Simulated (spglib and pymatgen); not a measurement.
Space group Pnma (No. 62); a = 12.272 Å, b = 8.716 Å, c = 7.964 Å, α = 90.00°, β = 90.00°, γ = 90.00°

```json
[
 {"atom": "Er", "site": "4c", "symmetry": ".m.", "x": "0.1984", "y": "0.2500", "z": "0.1539"},
 {"atom": "Er", "site": "4c", "symmetry": ".m.", "x": "0.1865", "y": "0.7500", "z": "0.1157"},
 {"atom": "Er", "site": "4c", "symmetry": ".m.", "x": "0.4976", "y": "0.2500", "z": "0.0548"},
 {"atom": "Er", "site": "8d", "symmetry": "1", "x": "0.0634", "y": "0.0373", "z": "0.8270"},
 {"atom": "Co", "site": "4c", "symmetry": ".m.", "x": "0.4923", "y": "0.2500", "z": "0.4355"},
 {"atom": "Bi", "site": "8d", "symmetry": "1", "x": "0.1730", "y": "0.5094", "z": "0.4315"}
]
```

Primitive lattice vectors (Å):
```
12.2721   0.0000   0.0000
 0.0000   8.7160   0.0000
 0.0000   0.0000   7.9644
```

Give the reciprocal lattice vectors (with 2π) and the volume of the Brillouin zone.

rows in 1/Å:
```
0.5120  0.0000  0.0000
0.0000  0.7209  0.0000
0.0000  0.0000  0.7889
```

Zone volume 0.2912 Å⁻³.

Reduce the Γ-centred 4×4×4 Monkhorst–Pack mesh by symmetry and time reversal: how many points are left?

27 of 64.

Coordinates from mp-1213426 of the Materials Project (computed, not measured). Analysis: spglib and pymatgen, 0.01 Å.
